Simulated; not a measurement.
The gradient vanishes at this geometry of C3H9Sb, reached from a start meant as Sb(Me)3, here in pieces CH3Sb + CH3 + CH3.

```xyz
13

Sb     1.4502     0.8563     2.5619
C      0.1216    -2.5227    -0.3882
H      0.5669    -2.1024     0.5023
H      0.7250    -2.6857    -1.2692
H     -0.9247    -2.7914    -0.3930
C      1.6904     1.3519     0.4705
H      2.4128     0.6760     0.0113
H      2.0466     2.3782     0.3737
H      0.7297     1.2539    -0.0381
C     -2.2004     0.8990    -0.4577
H     -2.0153     0.3551     0.4573
H     -1.9295     0.4620    -1.4078
H     -2.6733     1.8696    -0.4229
```
Charge 0, spin multiplicity 5.

Q: Is this stationary point a minimum or a saddle point for PBE0/def2-TZVP with def2 ECPs, unrestricted? Give the evidence from the Hessian.

A: First-order saddle, 44i cm⁻¹ (smaller imaginary values count as noise). Harmonic wavenumbers (cm⁻¹): 44i, 8i, 17, 22, 27, 34, 39, 48, 50, 71, 91, 104, 517, 530, 538, 718, 725, 1220, 1396, 1397, 1399, 1401, 1441, 1442, 3052, 3123, 3125, 3150, 3154, 3304, 3308, 3310, 3310. The lowest imaginary mode moves mainly H12, H11, H13. Stepping along it and relaxing lowers the energy by 0.23 kcal/mol: the bonds are kept (pieces CH3Sb + CH3 + CH3) (that point against this one: another conformation or arrangement), and the point group is then C1 (very flat minimum (lowest mode 4 cm⁻¹; its symmetry is not resolved)). At this level the state lies 114.1 kcal/mol above the end found at multiplicity 1. At this point <S²> = 6.02. Spin–orbit coupling is left out, which matters for heavy atoms. Which piece holds the spin is not read from the run. At the end point: Distances between the pieces and their soft modes are only loosely converged.
